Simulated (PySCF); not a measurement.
All values below come from PBE-D3(BJ)/def2-TZVP // PBE0-D3(BJ)/def2-TZVP run with PySCF. All species are isolated molecules in the gas phase. 

Reference species (SMILES): `C#CC#CC` (neutral, multiplicity 1).

| Quantity | Result |
|---|---|
| dipole moment | 1.41 D |
| LUMO | -1.35 eV |
| HOMO | -6.07 eV |

Changed species: `C#CC1=CC1`.

Problem. Give the shifts of the dipole moment, LUMO and HOMO.

Solution. the dipole moment falls by 1.07 D, to 0.34 D; the LUMO drops by 0.72 eV, to -2.07 eV; the HOMO rises by 0.13 eV, to -5.94 eV.
